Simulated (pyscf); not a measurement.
PySCF, gas phase, ωB97X-D3(BJ)/def2-SVP geometries.

### Question
Estimate by transition-state theory the rate constant of H₃Si–O–AsH₂ + H₂O → HO–SiH₂–O–AsH₂ + H₂ (singlet surface; H–Si, H–O broken, O–Si, H–H formed) at 600 K, with ωB97M-D3(BJ)/def2-TZVP energies (ideal gas, 1 atm, RRHO with modes under 100 cm⁻¹ raised to 100, one conformer, R ln 2 for rigid chiral ones; no tunnelling).

### Answer
The electronic barrier is 32.9 kcal/mol and the thermal terms add +20.9, so ΔG‡ = 53.9 kcal/mol. With k_BT/h = 1.25e+13 s⁻¹ and RT = 1.192 kcal/mol, and a volume of 8.18e-20 cm³ per molecule at 1 atm, k = 2.5e-26 cm³ molecule⁻¹ s⁻¹. Wigner's tunnelling factor for 1171i cm⁻¹ would be 1.33. A shift of 1 kcal/mol in the barrier changes k by a factor 2.3. H₃Si–O–AsH₂ lies 10.7 kcal/mol over its isomer HO–SiH₂–AsH₂, and others may lie lower still (electronic energy, ωB97M-D3(BJ)). One saddle was located; it need not be the lowest between these sides. Elements up to Kr have no core potential and no relativistic terms here.
